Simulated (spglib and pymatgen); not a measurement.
**KLiMnS2: a form to analyse**

KLiMnS₂: tetragonal, a = 4.0627 Å, b = 4.0627 Å, c = 13.2911 Å, α = 90.00°, β = 90.00°, γ = 90.00°.

**Question.** Give the spacings of the planes (3 2 -2) and (131) and the angle between them.

**Answer.** d(3 2 -2) = 1.111 Å, d(131) = 1.279 Å, angle between normals 40.7°; both lie in the zone [8 -5 7].

**Question.** Compute d for (210) and (3 2 -1) and their interplanar angle.

**Answer.** d(210) = 1.817 Å, d(3 2 -1) = 1.123 Å, angle between normals 8.6°; both lie in the zone [-1 2 1].

**Question.** Compute d for (1 1 -2) and (-2 -1 3) and their interplanar angle.

**Answer.** d(1 1 -2) = 2.637 Å, d(-2 -1 3) = 1.681 Å, angle between normals 163.0°; both lie in the zone [111].

Structure: Materials Project mp-753940, relaxed with DFT. Worked out with spglib and pymatgen to 0.01 Å.
